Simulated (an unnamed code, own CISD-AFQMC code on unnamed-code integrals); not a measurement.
C2H2S, SMILES `C#CS` (charge 0, multiplicity 1).

Cartesian coordinates (Å):
```xyz
5

C      1.2407     0.1044    -0.1834
C      0.0833    -0.1928    -0.3270
S     -1.4889    -0.7399    -0.5486
H      2.2605     0.3798    -0.0544
H     -2.0956     0.4486    -0.3741
```
Charge 0, multiplicity 1.

Frozen-core energies in cc-pVDZ from the unnamed code at a geometry from PBE0-D3(BJ)/def2-TZVP; the HF reference has <S^2> = 0.00 and the T1 diagnostic is 0.013.

```tsv
level	energy (Ha)
HF	-474.35632
MP2	-474.74100
CCSD	-474.76751
CCSD(T)	-474.78382
```

Problem. Estimate the energies of CCSDT, phaseless AFQMC, CISD trial (own CISD-AFQMC code on the unnamed code integrals; ±0.40 mHa) and CCSDT(Q), and give each level's difference from CCSDT(Q).

Solution. 
```
level                                                                             energy (Ha)  difference from CCSDT(Q) (mHa)
--------------------------------------------------------------------------------  -----------  ------------------------------
MP2                                                                                -474.74100                           44.90
CCSD                                                                               -474.76751                           18.39
CCSD(T)                                                                            -474.78382                            2.07
CCSDT                                                                              -474.78436                            1.53
phaseless AFQMC, CISD trial (own CISD-AFQMC code on the unnamed code integrals; ±0.40 mHa)   -474.78450                            1.39
CCSDT(Q)                                                                           -474.78589                            0.00
```
